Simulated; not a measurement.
## A self-consistent single point of CdPbS2 (P1, 4 atoms in the cell) with the unnamed code

Method of the run: PBE0, default PAW files made with PBE (plane waves; the unnamed code).

Input:

Input for the unnamed code:
```yaml
# CdPbS2
crystal:
  lattice:
    - [2.039285, 1.177382, 6.622590]
    - [-2.039285, 1.177382, 6.622590]
    - [0.000000, -2.354763, 6.622590]
  atoms:
    - { symbol: Cd, position: [-0.000646, -0.000587, -0.004364] }
    - { symbol: Pb, position: [0.507647, 0.505005, 0.486938] }
    - { symbol: S, position: [0.737579, 0.735240, 0.756411] }
    - { symbol: S, position: [0.255421, 0.260342, 0.261015] }
basis:
  ecutwfc: 420.0
kpoints:
  mp_grid: { grid: [4, 4, 4] }
hamiltonian:
  xc: pbe0
  pseudopotentials: { kind: paw }
scf:
  occupations: { method: fixed }
output:
  forces: true
  eigenvalues: true
  stress: true
```

The program printed (abridged):

```
WARN output.stress: scf.convergence.dr2_threshold = 1e-7 eV (the SCF's general default) is looser than the 4e-10 eV advised for a printed stress (1e-10 eV for …
WARN output.stress: scf.exx.energy_threshold = 1e-6 eV is looser than the 4e-8 eV advised for a stress under a hybrid functional (1e-8 eV for each atom of the …
WARN dft: RAYON_NUM_THREADS=1 ignored (pool sized by the plan → 1); use --threads N
basis.fft_grid_basis auto: the FFT boxes are laid along the combinations [[1, 0, -1], [0, 1, -1], [0, 0, 1]] of the cell's own vectors, 4.079, 4.079 and 7.029 …
Pseudopotentials: kind: paw
Pseudopotential: Cd, paw, valence charge 20
Pseudopotential: Pb, paw, valence charge 14
Pseudopotential: S, paw, valence charge 6
davidson cushion auto → on  (no smearing: the cushion is to keep the highest requested band from converging to the state above it …
Crystal: 4 atoms, lattice volume = 95.406 Å³
Basis set: ecut = 420 eV, 1865 PW (Γ), FFT grids on a1−a3, a2−a3, a3, exchange–correlation on 60×60×96 points (8 copies of the dense FFT grid, shifted against one another)
Bands: 28, of which v1, the nominal top of the filled ones, is band 23 counted from 1 (22 counted from 0)
Symmetry: 1 space group operations
Space group: P1 (ITA 1), of the structure as read, at distance tolerance 4.6e-5 Å
k-points: 36 of 64 (time reversal used)
PAW frozen core: Cd, regenerated for the run's functional, and the local potential with it
PAW frozen core: Pb, regenerated for the run's functional, and the local potential with it
PAW frozen core: S, regenerated for the run's functional, and the local potential with it
Initial density: superposition of atomic densities (neutral atoms: chi_scale 0, normalization atom), corrected by the library's trained network
Initial wavefunctions: pseudopotential atomic-orbital guess
Eigensolver: davidson
Functional: x = pbe(κ = 0.804, μ = 0.2195149727645171), c = pbe(β = 0.06672455060314922), warm-up for x = 0.75 pbe(κ = 0.804, μ = 0.2195149727645171) + 0.25 exact, c = pbe(β = 0.06672455060314922)
   [... inner SCF lines left out ...]
SCF 1 stopped early in 3 iterations: F = -21967.040579 eV  dr2 = 9.27e-5
Functional: x = 0.75 pbe(κ = 0.804, μ = 0.2195149727645171) + 0.25 exact, c = pbe(β = 0.06672455060314922)
Exchange kernel: α = 0.2500, full range, Wigner–Seitz truncation, v(0) = 11125.9954 eV·Å³, q-mesh 4×4×4, nearest image of the exchange supercell L = 16.31 Å, …
SCF 2 stopped early in 7 iterations: F = -21972.191206 eV  dr2 = 3.82e-6
hybrid outer 1: dexx = +2.525e-2 eV, tail = 4.94e-5 eV
Exchange kernel: α = 0.2500, full range, Wigner–Seitz truncation, v(0) = 11125.9954 eV·Å³, q-mesh 4×4×4, nearest image of the exchange supercell L = 16.31 Å, …
SCF 3 converged in 5 iterations: F = -21972.191090 eV  dr2 = 3.62e-9
hybrid outer 2: dexx = +6.498e-7 eV, tail = 4.25e-8 eV, Δε = 3.39e-3 eV (about 1.22e-4 eV left of the loop's levels), ΔF = 2.15e-3 eV/Å (tail 7.68e-4)
hybrid SCF converged: 2 outer / 12 inner (+3 warm-up), last move |dexx| = 6.50e-7 eV, tail = 4.25e-8 eV
Stability not checked (fock_operator)
Free energy (F): -21972.191090 eV
Frozen-core exchange: fock
Harris-Foulkes:  -21972.191090 eV  (|F-HF|=3.16e-9)
Internal energy: -21972.191090 eV  (E = F + TS)
E sigma→0 (E₀):  -21972.191090 eV
Fermi energy:    8.043106 eV
--- Per-component energies (eV) ---
  E_band       = -633.738215
  E_kinetic    = 1003.526657
  E_local      = -5133.482615  (includes V_loc(G=0)·N_el)
  E_nonlocal   = 442.172981
  E_hartree    = 2292.165826
  E_xc         = -455.018070
  E_vxc        = -407.569369  (∫ρ·V_xc dr)
  E_exx        = -161.009713  (= α·E_x^exact, valence–valence)
  E_paw        = -15670.493026  (= ΣΔE_a)
  E_vpaw       = -800.702671  (= ΣTr[D̂ρ^β])
  E_aug_tail   = 0.000065  (compensation charges beyond the density's cutoff)
  E_ewald      = -4289.635656
  E_core_change = -0.417540  (= ΣΔE_core)
  E_smearing   = -0.000000  (= −TS)
  E_closure    = 0.000000  (closes the sum)
  Σ components = -21972.191090   (vs F -21972.191090, Δ=-3.64e-12)
--- Forces (eV/Å), atoms counted from 1 ---
  atom   1  Cd     0.00029906     0.01436380     0.09488970
  atom   2  Pb    -0.00679807    -0.05756961    -0.09949012
  atom   3  S     -0.01998465     0.08257333    -0.12830759
  atom   4  S      0.02649557    -0.03932768     0.13284272
  max |Σ_I F_I| component: 6.53e-5 eV/Å
--- Stress (GPa, compression-positive) ---
       -1.784530       0.069467       0.066946
        0.069467      -1.285725      -0.283726
        0.066946      -0.283726      -1.545820
  P = ⅓ Tr σ = -1.5387 GPa (-15.387 kbar)
  The stress holds the Pulay correction. Without it, at fixed plane waves, as pw.x and ABINIT print it: P = -1.6078 GPa
--- Band table (eV; the first three rows and the last of 36) ---
  k-point 0: bands = ["-99.4340", "-59.1790", "-59.1626", "-59.1597", "-10.4460", "-10.4445", "-10.4181", "-10.3954", "-10.3934", "-6.7054", "-5.4309", "-1.7532", "-1.7203", "-1.7106", "-1.4711", "-1.4699", "-0.4017", "5.4031", "6.0771", "6.1774", [...]
  k-point 1: bands = ["-99.4340", "-59.1790", "-59.1627", "-59.1597", "-10.4807", "-10.4231", "-10.4216", "-10.3933", "-10.3887", "-6.2328", "-5.3219", "-1.7006", "-1.6843", "-1.5254", "-1.4697", "-1.4452", "-0.1882", "3.5117", "4.1856", "5.8303", [...]
  k-point 2: bands = ["-99.4340", "-59.1789", "-59.1629", "-59.1597", "-10.5251", "-10.4361", "-10.4187", "-10.3711", "-10.3654", "-5.5996", "-5.2283", "-1.6809", "-1.6068", "-1.4896", "-1.3815", "-1.2581", "-0.5633", "2.6408", "4.4800", "4.5867", [...]
  k-point 35: bands = ["-99.4340", "-59.1790", "-59.1626", "-59.1597", "-10.4459", "-10.4445", "-10.4174", "-10.3953", "-10.3933", "-6.2399", "-6.0963", "-1.7217", "-1.7136", "-1.5966", "-1.4721", "-1.4709", "0.0597", "3.7322", "6.3270", "6.3809", [...]
```

The run converged, with 15 iterations in all over 3 SCF loops.

The starting cell comes from a database of computed structures (which also holds hypothetical and non-ambient phases and stackings), without a prior relaxation at this level. Its atoms were displaced at random from the sites of space group no. 166. Spin-orbit coupling is off. The unnamed code's pressure includes its estimate of the finite-basis (Pulay) stress.

Cost on one core of a shared machine: roughly 5 min.
